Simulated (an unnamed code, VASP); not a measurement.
## Cross-check of RbHPd between VASP and the unnamed code

Aim: how closely do two programs agree when they are given the same cell, functional and k mesh? The cell is generated by rule, not measured, and may not be a known phase. The cell is taken from a series of runs on this material, whose earlier steps may have relaxed, scaled, displaced or heated it; both programs get it as it stands.

Program: the unnamed code. Level of theory: plane waves, with VASP 6.6.1 beside it; PBEsol. Results are calculated unless marked as measured.

The structure was built from a prototype and need not be the compound's stable phase.

### Step 1. The structure

It takes space group P4/mmm (No. 123, tetragonal). The conventional cell has a = 2.969 Å, b = 2.969 Å, c = 5.438 Å, α = 90.00°, β = 90.00°, γ = 90.00°. Nearest to Rb lie 2 H at 2.72 Å and 4 Rb at 2.97 Å. H has 4 Pd at 2.10 Å and 2 Rb at 2.72 Å nearest. Pd has 4 H at 2.10 Å nearest. Farther neighbours are not listed.

Structure file:

```xyz
3
Lattice="2.9692 0.0000 0.0000 0.0000 2.9692 0.0000 0.0000 0.0000 5.4385" Properties=species:S:1:pos:R:3 pbc="T T T"
Rb    1.4846    1.4846    2.7192
H     1.4846    1.4846    0.0000
Pd    0.0000    0.0000    0.0000
```

### Step 2. VASP: zone-centre phonons, PBEsol

Second derivatives magnify differences that forces hide, and they need a tight electronic threshold.

Lines of VASP's logs that name or quote its potential files are left out.

Contents of INCAR:

```
SYSTEM = RbHPd
PREC = Accurate
ENCUT = 500
EDIFF = 1E-08
NELM = 120
ISMEAR = 1
SIGMA = 0.2
LREAL = .FALSE.
ALGO = Normal
GGA = PS
NBANDS = 16
LASPH = .TRUE.
LORBIT = 11
LWAVE = .FALSE.
LCHARG = .FALSE.
ISIF = 2
IBRION = 8
GGA_COMPAT = .FALSE.
KPAR = 2
```

Contents of POSCAR:

```
RbHPd
1.0
    2.9691684273      0.0000000000      0.0000000000
    0.0000000000      2.9691684273      0.0000000000
    0.0000000000      0.0000000000      5.4384714041
Rb H Pd
1 1 1
Direct
    0.5000000000      0.5000000000      0.5000000000
    0.5000000000      0.5000000000      0.0000000000
    0.0000000000      0.0000000000      0.0000000000
```

Contents of KPOINTS:

```
Automatic mesh
0
Gamma
16 16 8
0 0 0
```

The projector-augmented-wave data sets are Rb_sv, H and Pd (PBE family, release 64).

Launch:

```bash
$ mpirun -np 2 vasp_std
```

Numbers of over 12 decimals in the logs are rounded to 6 here.

The log of the run:

```text
[banner, memory and clock lines left out]
running    2 mpi-ranks, on    1 nodes
 distrk:  each k-point on    1 cores,    2 groups
 distr:  one band on    1 cores,    1 groups

 POSCAR found type information on POSCAR RbH Pd
 POSCAR found :  3 types and       3 ions
|                                                                             |
|               ----> ADVICE to this user running VASP <----                  |
|                                                                             |
|     You enforced a specific xc type in the INCAR file but a different       |
|     [... a line on the potential file left out ...]
|     I HOPE YOU KNOW WHAT YOU ARE DOING!                                     |
|                                                                             |

 LDA part: xc-table for (Slater+PW92), standard interpolation
 POSCAR, INCAR and KPOINTS ok, starting setup
 FFT: planning ... GRIDC
 FFT: planning ... GRID_SOFT
 FFT: planning ... GRID
 WAVECAR not read
 entering main loop
       N       E                     dE             d eps       ncg     rms          rms(c)
DAV:   1     0.981332287901E+02    0.98133E+02   -0.93260E+03  7200   0.110E+03
DAV:   2    -0.649478401091E+01   -0.10463E+03   -0.99335E+02  9536   0.234E+02
DAV:   3    -0.103302559606E+02   -0.38355E+01   -0.38168E+01 10552   0.433E+01
DAV:   4    -0.104046408345E+02   -0.74385E-01   -0.74372E-01  9576   0.431E+00
DAV:   5    -0.104062074047E+02   -0.15666E-02   -0.15666E-02 10344   0.445E-01    0.783E+00
DAV:   6    -0.100119490769E+02    0.39426E+00   -0.76701E-01  9392   0.678E+00    0.409E+00
DAV:   7    -0.993273378348E+01    0.79215E-01   -0.34395E-01  8944   0.311E+00    0.262E+00
DAV:   8    -0.991993310521E+01    0.12801E-01   -0.73668E-02  9304   0.211E+00    0.847E-01
DAV:   9    -0.991844544754E+01    0.14877E-02   -0.50662E-03  8960   0.501E-01    0.767E-02
DAV:  10    -0.991847911517E+01   -0.33668E-04   -0.28759E-04  9176   0.991E-02    0.356E-02
DAV:  11    -0.991847407034E+01    0.50448E-05   -0.20063E-05  8464   0.309E-02    0.211E-02
DAV:  12    -0.991847549609E+01   -0.14258E-05   -0.26920E-06  9560   0.128E-02    0.220E-03
DAV:  13    -0.991847550184E+01   -0.57416E-08   -0.10382E-07  8448   0.202E-03    0.585E-04
DAV:  14    -0.991847551207E+01   -0.10236E-07   -0.45267E-09  7208   0.540E-04    0.120E-04
DAV:  15    -0.991847551253E+01   -0.45452E-09   -0.87181E-10  4944   0.192E-04
   1 F= -.99184755E+01 E0= -.99186282E+01  d E =0.457939E-03
 Linear response reoptimize wavefunctions to high precision
DAV:   1    -0.991847551299E+01   -0.46066E-09   -0.23381E-10  5240   0.881E-05
DAV:   2    -0.991847551296E+01    0.29559E-10   -0.62917E-11  4464   0.391E-05
 Linear response DOF=           6
 Linear response progress:
  Degree of freedom:   1/  6
       N       E                     dE             d eps       ncg     rms          rms(c)
RMM:   1    -0.200718888003E+00   -0.20072E+00    0.17482E-01 23788   0.235E+00
RMM:   2    -0.204857463482E+00   -0.41386E-02   -0.19580E-02 21259   0.427E-01    0.229E-02
RMM:   3    -0.205664715224E+00   -0.80725E-03   -0.13444E-03 25365   0.123E-01    0.851E-03
RMM:   4    -0.205665484706E+00   -0.76948E-06   -0.12863E-04 28088   0.333E-02    0.634E-03
RMM:   5    -0.205653153557E+00    0.12331E-04   -0.14135E-05 27470   0.126E-02    0.231E-03
RMM:   6    -0.205670262096E+00   -0.17109E-04   -0.17596E-06 28681   0.433E-03    0.714E-04
RMM:   7    -0.205678406396E+00   -0.81443E-05    0.20045E-07 29625   0.158E-03    0.192E-04
RMM:   8    -0.205680619187E+00   -0.22128E-05   -0.18077E-07 30425   0.562E-04    0.581E-05
RMM:   9    -0.205680690439E+00   -0.71253E-07    0.93145E-08 30516   0.239E-04    0.209E-05
RMM:  10    -0.205680449940E+00    0.24050E-06   -0.15095E-09 30116   0.106E-04    0.844E-06
RMM:  11    -0.205680496300E+00   -0.46360E-07    0.44825E-08 31031   0.527E-05    0.279E-06
RMM:  12    -0.205680508723E+00   -0.12423E-07    0.17598E-08 30023   0.287E-05    0.158E-06
RMM:  13    -0.205680505728E+00    0.29954E-08    0.24692E-08 27302   0.185E-05    0.481E-07
 first order change of Fermi-energy  -0.12478E-03
 force on displaced ion       1 direction 1 :  -0.390   0.000   0.000
 Linear response progress:
  Degree of freedom:   2/  6
       N       E                     dE             d eps       ncg     rms          rms(c)
RMM:   1    -0.266075320363E+00   -0.26608E+00    0.30928E-01 12748   0.279E+00
RMM:   2    -0.270970547373E+00   -0.48952E-02   -0.22377E-02 12162   0.500E-01    0.629E-02
RMM:   3    -0.271756302056E+00   -0.78575E-03   -0.19904E-03 13834   0.180E-01    0.256E-02
RMM:   4    -0.271671755407E+00    0.84547E-04   -0.21627E-04 14471   0.576E-02    0.996E-03
RMM:   5    -0.271608079260E+00    0.63676E-04   -0.33773E-05 14485   0.220E-02    0.457E-03
RMM:   6    -0.271587901890E+00    0.20177E-04   -0.64434E-06 15265   0.852E-03    0.155E-03
RMM:   7    -0.271603715658E+00   -0.15814E-04   -0.65267E-07 15565   0.375E-03    0.749E-04
RMM:   8    -0.271606178011E+00   -0.24624E-05    0.19793E-06 16266   0.170E-03    0.467E-04
RMM:   9    -0.271607367814E+00   -0.11898E-05    0.19644E-06 15813   0.889E-04    0.122E-04
RMM:  10    -0.271606430657E+00    0.93716E-06    0.10004E-06 15361   0.470E-04    0.360E-05
RMM:  11    -0.271606381701E+00    0.48956E-07    0.45567E-07 16774   0.230E-04    0.161E-05
RMM:  12    -0.271606442254E+00   -0.60553E-07    0.26912E-07 16817   0.124E-04    0.119E-05
RMM:  13    -0.271606424156E+00    0.18098E-07    0.15758E-07 16163   0.748E-05    0.688E-06
RMM:  14    -0.271606422139E+00    0.20178E-08    0.10143E-07 16035   0.446E-05    0.762E-06
RMM:  15    -0.271606423236E+00   -0.10975E-08    0.62700E-08 15098   0.311E-05    0.118E-05
 first order change of Fermi-energy  -0.92819E-04
 force on displaced ion       1 direction 3 :   0.000  -0.000  -3.413
 Linear response progress:
  Degree of freedom:   3/  6
       N       E                     dE             d eps       ncg     rms          rms(c)
RMM:   1    -0.134796775447E-01   -0.13480E-01    0.88958E-03 26474   0.417E-01
RMM:   2    -0.135683613096E-01   -0.88684E-04   -0.40402E-04 22184   0.788E-02    0.505E-02
RMM:   3    -0.137160110706E-01   -0.14765E-03   -0.11129E-04 21612   0.417E-02    0.264E-02
RMM:   4    -0.139624071205E-01   -0.24640E-03   -0.68463E-05 21242   0.341E-02    0.494E-03
RMM:   5    -0.140109779684E-01   -0.48571E-04   -0.38247E-06 23600   0.883E-03    0.476E-04
RMM:   6    -0.140070591765E-01    0.39188E-05   -0.60931E-07 25595   0.197E-03    0.217E-04
RMM:   7    -0.140072361657E-01   -0.17699E-06    0.16679E-08 26706   0.702E-04    0.678E-05
RMM:   8    -0.140073312723E-01   -0.95107E-07    0.28376E-08 28108   0.260E-04    0.199E-05
RMM:   9    -0.140073085750E-01    0.22697E-07    0.94869E-09 28320   0.973E-05    0.902E-06
RMM:  10    -0.140072942323E-01    0.14343E-07    0.10278E-08 28413   0.393E-05    0.317E-06
RMM:  11    -0.140072858335E-01    0.83988E-08    0.27003E-09 27436   0.157E-05    0.785E-07
 first order change of Fermi-energy   0.19652E-03
 force on displaced ion       2 direction 1 :   1.007   0.000   0.000
 Linear response progress:
  Degree of freedom:   4/  6
       N       E                     dE             d eps       ncg     rms          rms(c)
RMM:   1    -0.140781716619E-01   -0.14078E-01   -0.17876E-03 15916   0.378E-01
RMM:   2    -0.136562579474E-01    0.42191E-03   -0.40156E-04 12346   0.819E-02    0.275E-02
RMM:   3    -0.137646926043E-01   -0.10843E-03   -0.88310E-05 12538   0.354E-02    0.144E-02
RMM:   4    -0.138693112742E-01   -0.10462E-03   -0.16620E-05 13324   0.144E-02    0.605E-03
RMM:   5    -0.139449217862E-01   -0.75611E-04   -0.26930E-06 13293   0.715E-03    0.682E-04
RMM:   6    -0.139463479882E-01   -0.14262E-05   -0.34172E-07 14498   0.184E-03    0.302E-04
RMM:   7    -0.139473402790E-01   -0.99229E-06    0.76051E-08 14830   0.743E-04    0.860E-05
RMM:   8    -0.139472909475E-01    0.49332E-07   -0.28629E-08 15337   0.227E-04    0.378E-05
RMM:   9    -0.139471708435E-01    0.12010E-06   -0.14615E-08 15601   0.104E-04    0.111E-05
RMM:  10    -0.139471685639E-01    0.22796E-08   -0.39439E-09 15573   0.354E-05    0.436E-06
 first order change of Fermi-energy   0.73887E-04
 force on displaced ion       2 direction 3 :  -0.000   0.000  -3.397
 Linear response progress:
  Degree of freedom:   5/  6
       N       E                     dE             d eps       ncg     rms          rms(c)
RMM:   1    -0.250046689312E+00   -0.25005E+00   -0.23608E-01 21303   0.279E+00
RMM:   2    -0.250663527698E+00   -0.61684E-03   -0.29802E-03 20159   0.329E-01    0.655E-02
RMM:   3    -0.250751413715E+00   -0.87886E-04   -0.54582E-05 21889   0.484E-02    0.395E-02
RMM:   4    -0.250951645874E+00   -0.20023E-03   -0.90148E-05 22293   0.484E-02    0.761E-03
RMM:   5    -0.250955786618E+00   -0.41407E-05   -0.27863E-06 24463   0.768E-03    0.866E-03
RMM:   6    -0.250935456432E+00    0.20330E-04   -0.90924E-07 23273   0.459E-03    0.616E-03
RMM:   7    -0.250910067445E+00    0.25389E-04   -0.90646E-07 23347   0.452E-03    0.341E-03
RMM:   8    -0.250897097787E+00    0.12970E-04   -0.23252E-07 23986   0.212E-03    0.193E-03
RMM:   9    -0.250888986796E+00    0.81110E-05   -0.88105E-08 23592   0.137E-03    0.938E-04
RMM:  10    -0.250885724389E+00    0.32624E-05   -0.53520E-08 24080   0.779E-04    0.427E-04
RMM:  11    -0.250883909566E+00    0.18148E-05   -0.10344E-08 23893   0.476E-04    0.110E-04
RMM:  12    -0.250883319427E+00    0.59014E-06   -0.11484E-07 25702   0.180E-04    0.157E-05
RMM:  13    -0.250883084831E+00    0.23460E-06    0.17808E-07 25925   0.790E-05    0.149E-05
RMM:  14    -0.250883205117E+00   -0.12029E-06   -0.19731E-08 23812   0.450E-05    0.121E-06
RMM:  15    -0.250883206222E+00   -0.11051E-08    0.10686E-09 22644   0.274E-05    0.915E-07
 first order change of Fermi-energy   0.15692E-03
 force on displaced ion       3 direction 1 :   0.221   0.000   0.000
 Linear response progress:
  Degree of freedom:   6/  6
       N       E                     dE             d eps       ncg     rms          rms(c)
RMM:   1    -0.276117610173E+00   -0.27612E+00   -0.23775E-01 12460   0.282E+00
RMM:   2    -0.276780836632E+00   -0.66323E-03   -0.45113E-03 11389   0.364E-01    0.119E-01
RMM:   3    -0.277173027766E+00   -0.39219E-03   -0.30848E-04 11593   0.877E-02    0.646E-02
RMM:   4    -0.277575455038E+00   -0.40243E-03   -0.16094E-04 12142   0.664E-02    0.165E-02
RMM:   5    -0.277595213544E+00   -0.19759E-04   -0.23253E-05 13052   0.236E-02    0.646E-03
RMM:   6    -0.277479747634E+00    0.11547E-03   -0.26944E-06 12835   0.805E-03    0.863E-04
RMM:   7    -0.277475167942E+00    0.45797E-05   -0.41715E-07 14006   0.247E-03    0.474E-04
RMM:   8    -0.277468231553E+00    0.69364E-05   -0.58354E-09 14690   0.933E-04    0.176E-04
RMM:   9    -0.277467459232E+00    0.77232E-06   -0.18128E-07 15339   0.307E-04    0.113E-04
RMM:  10    -0.277467396422E+00    0.62810E-07   -0.36256E-08 14542   0.189E-04    0.327E-05
RMM:  11    -0.277467917436E+00   -0.52101E-06   -0.88812E-08 15325   0.845E-05    0.556E-06
RMM:  12    -0.277467912744E+00    0.46911E-08   -0.20431E-08 16058   0.404E-05    0.324E-06
 first order change of Fermi-energy   0.12630E-03
 force on displaced ion       3 direction 3 :  -0.000   0.000  -3.703
 Linear response finished
```

From OUTCAR (step 2):

```text
ion  position               nearest neighbor table
   1  0.500  0.500  0.500-   2 2.72   2 2.72   3 3.44   3 3.44   3 3.44   3 3.44   3 3.44   3 3.44
                             3 3.44   3 3.44
   2  0.500  0.500  0.000-   3 2.10   3 2.10   3 2.10   3 2.10   1 2.72   1 2.72
   3  0.000  0.000  0.000-   2 2.10   2 2.10   2 2.10   2 2.10   1 3.44   1 3.44   1 3.44   1 3.44
                             1 3.44   1 3.44   1 3.44   1 3.44

  LATTYP: Found a simple tetragonal cell.
 ALAT       =     2.9691684273
 C/A-ratio  =     1.8316479975

 Subroutine GETGRP returns: Found 16 space group operations
 (whereof 16 operations were pure point group operations)

The static configuration has the point symmetry D_4h.

 Found    225 irreducible k-points:

   k-points           NKPTS =    225   k-points in BZ     NKDIM =    225   number of bands    NBANDS=     16

   dimension x,y,z NGX =    24 NGY =   24 NGZ =   40
   dimension x,y,z NGXF=    48 NGYF=   48 NGZF=   80

   ENCUT  =  500.0 eV  36.75 Ry    6.06 a.u.   5.41  5.41  9.92*2*pi/ulx,y,z

   NELECT =      20.0000    total number of electrons

 k-points in reciprocal lattice and weights: Automatic mesh
   0.00000000  0.00000000  0.00000000       0.000
   0.06250000  0.00000000  0.00000000       0.002
   0.12500000  0.00000000  0.00000000       0.002
   0.18750000  0.00000000  0.00000000       0.002
   0.25000000  0.00000000  0.00000000       0.002
   0.31250000  0.00000000  0.00000000       0.002
   0.37500000  0.00000000  0.00000000       0.002
   0.43750000  0.00000000  0.00000000       0.002
   0.50000000  0.00000000  0.00000000       0.001
[...]
0.50000000  0.43750000  0.50000000       0.002
   0.50000000  0.50000000  0.50000000       0.000

 average (electrostatic) potential at core
       1 -35.3421       2 -30.8688       3 -75.0132

  Total        0.0587503      0.0587503      0.0453961      0.0000000      0.0000000      0.0000000
  in kB        1.9632436      1.9632436      1.5169899      0.0000000      0.0000000      0.0000000
  external PRESSURE =       1.8144924 kB  Pullay stress =       0.0000000 kB

  energy-cutoff  :      500.00
  volume of cell :       47.95
      direct lattice vectors                 reciprocal lattice vectors
     2.969168427  0.000000000  0.000000000     0.336794636  0.000000000  0.000000000
     0.000000000  2.969168427  0.000000000     0.000000000  0.336794636  0.000000000
     0.000000000  0.000000000  5.438471404     0.000000000  0.000000000  0.183875197

 POSITION                                       TOTAL-FORCE (eV/Angst)
 -----------------------------------------------------------------------------------
      1.48458      1.48458      2.71924         0.000000      0.000000      0.000000
      1.48458      1.48458      0.00000         0.000000      0.000000      0.000000
      0.00000      0.00000      0.00000         0.000000      0.000000      0.000000
 -----------------------------------------------------------------------------------
    total drift:                                0.000000      0.000000      0.000000

 Eigenvectors and eigenvalues of the dynamical matrix
 ----------------------------------------------------

   1 f  =   28.890834 THz   181.526462 2PiTHz  963.694480 cm-1   119.482834 meV
             X         Y         Z           dx          dy          dz
      1.484584  1.484584  2.719236     0.000000   -0.000000   -0.049493
      1.484584  1.484584  0.000000    -0.000000    0.000000    0.997400
      0.000000  0.000000  0.000000    -0.000000    0.000000   -0.052375

   2 f  =    3.732192 THz    23.450052 2PiTHz  124.492515 cm-1    15.435098 meV
             X         Y         Z           dx          dy          dz
      1.484584  1.484584  2.719236     0.000000    0.000000   -0.744192
      1.484584  1.484584  0.000000    -0.000000   -0.000000   -0.001852
      0.000000  0.000000  0.000000    -0.000000   -0.000000    0.667963

   3 f  =    1.487468 THz     9.346036 2PiTHz   49.616586 cm-1     6.151670 meV
             X         Y         Z           dx          dy          dz
      1.484584  1.484584  2.719236     0.522465    0.531985   -0.000000
      1.484584  1.484584  0.000000    -0.025009   -0.025465   -0.000000
      0.000000  0.000000  0.000000    -0.466238   -0.474732   -0.000000

   4 f  =    1.487468 THz     9.346036 2PiTHz   49.616586 cm-1     6.151670 meV
             X         Y         Z           dx          dy          dz
      1.484584  1.484584  2.719236    -0.531985    0.522465   -0.000000
      1.484584  1.484584  0.000000     0.025465   -0.025009   -0.000000
      0.000000  0.000000  0.000000     0.474732   -0.466238   -0.000000

   5 f  =    0.000137 THz     0.000858 2PiTHz    0.004557 cm-1     0.000565 meV
             X         Y         Z           dx          dy          dz
      1.484584  1.484584  2.719236    -0.441880   -0.498302   -0.000000
      1.484584  1.484584  0.000000    -0.047791   -0.053893   -0.000000
      0.000000  0.000000  0.000000    -0.492607   -0.555506   -0.000000

   6 f  =    0.000137 THz     0.000858 2PiTHz    0.004557 cm-1     0.000565 meV
             X         Y         Z           dx          dy          dz
      1.484584  1.484584  2.719236    -0.498302    0.441880    0.000000
      1.484584  1.484584  0.000000    -0.053893    0.047791    0.000000
      0.000000  0.000000  0.000000    -0.555506    0.492607    0.000000

   7 f/i=    0.002569 THz     0.016140 2PiTHz    0.085687 cm-1     0.010624 meV
             X         Y         Z           dx          dy          dz
      1.484584  1.484584  2.719236    -0.000000   -0.000000    0.666129
      1.484584  1.484584  0.000000    -0.000000   -0.000000    0.072036
      0.000000  0.000000  0.000000    -0.000000   -0.000000    0.742349

   8 f/i=   15.736354 THz    98.874427 2PiTHz  524.908264 cm-1    65.080301 meV
             X         Y         Z           dx          dy          dz
      1.484584  1.484584  2.719236    -0.001020   -0.021405    0.000000
      1.484584  1.484584  0.000000     0.047464    0.995633   -0.000000
      0.000000  0.000000  0.000000    -0.003689   -0.077392    0.000000

   9 f/i=   15.736354 THz    98.874427 2PiTHz  524.908264 cm-1    65.080301 meV
             X         Y         Z           dx          dy          dz
      1.484584  1.484584  2.719236    -0.021405    0.001020   -0.000000
      1.484584  1.484584  0.000000     0.995633   -0.047464    0.000000
      0.000000  0.000000  0.000000    -0.077392    0.003689   -0.000000

 ELASTIC MODULI CONTR FROM IONIC RELAXATION (kBar)
 Direction    XX          YY          ZZ          XY          YZ          ZX
 --------------------------------------------------------------------------------
 XX           0.0000      0.0000      0.0000      0.0000      0.0000      0.0000
 YY           0.0000      0.0000      0.0000      0.0000      0.0000      0.0000
 ZZ           0.0000      0.0000      0.0000      0.0000      0.0000      0.0000
 XY           0.0000      0.0000      0.0000      0.0000      0.0000      0.0000
 YZ           0.0000      0.0000      0.0000      0.0000      0.0000      0.0000
 ZX           0.0000      0.0000      0.0000      0.0000      0.0000      0.0000
 --------------------------------------------------------------------------------
```

[end of part 1 of 2]

[Lines on the potential files, build, host, timing and source positions are cut from VASP's logs without a mark.]

[Logs are printed without paths, hosts, clocks, repeated set-up lines and the standing remarks that a program may print on its own settings, such as how far it seeks lower states.]

[Hosts, paths, dates, database ids (printed as entryN), source tags and the programs' standing remarks are cut or masked in the printed files.]

[VASP runs that did not converge can be left out without a line of their own.]
